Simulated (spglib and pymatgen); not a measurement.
## YTl(WO$_{4}$)$_{2}$: a form to analyse

YTl(WO4)2: monoclinic, a = 10.9604 Å, b = 10.6717 Å, c = 7.4909 Å, α = 90.00°, β = 130.31°, γ = 90.00°.

Problem. Give the spacings of the planes (-1 3 3) and (-1 3 -1) and the angle between them.

Solution. d(-1 3 3) = 1.864 Å, d(-1 3 -1) = 2.573 Å, angle between normals 97.1°; both lie in the zone [-3 -1 0].

Problem. Compute d for (010) and (322) and their interplanar angle.

Solution. d(010) = 10.672 Å, d(322) = 1.492 Å, angle between normals 73.8°; both lie in the zone [2 0 -3].

Problem. Compute d for (3 1 -1) and (-1 3 1) and their interplanar angle.

Solution. d(3 1 -1) = 3.391 Å, d(-1 3 1) = 3.213 Å, angle between normals 85.7°; both lie in the zone [2 -1 5].

Structure: Materials Project mp-1207646, relaxed with DFT. Analysis: spglib and pymatgen, 0.01 Å.
